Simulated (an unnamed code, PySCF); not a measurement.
Caution: the highest occupied level lies above zero, so the state may not be bound. This triplet is an excited state, 1.13 eV above the relaxed singlet at the level B3LYP/aug-cc-pVTZ // PBE0-D3(BJ)/def2-TZVPD (unnamed code).

Z-matrix (Å, degrees):
```
C
C 1 1.3613
H 2 1.0878 1 121.92
H 2 1.0907 3 115.56 1 -179.97
H 1 1.0953 2 115.44 3 179.95
Al 1 1.9338 5 114.32 2 -179.98
F 6 1.7092 1 119.11 5 179.98
```
Charge -1, spin multiplicity 3.

Question: Predict the total energy and highest occupied spin orbital from PBE-D3(BJ)/def2-TZVPD // PBE0-D3(BJ)/def2-TZVPD in PySCF.

Answer: 
The total energy is -420.0606 Ha and the highest occupied spin orbital is 1.99 eV.
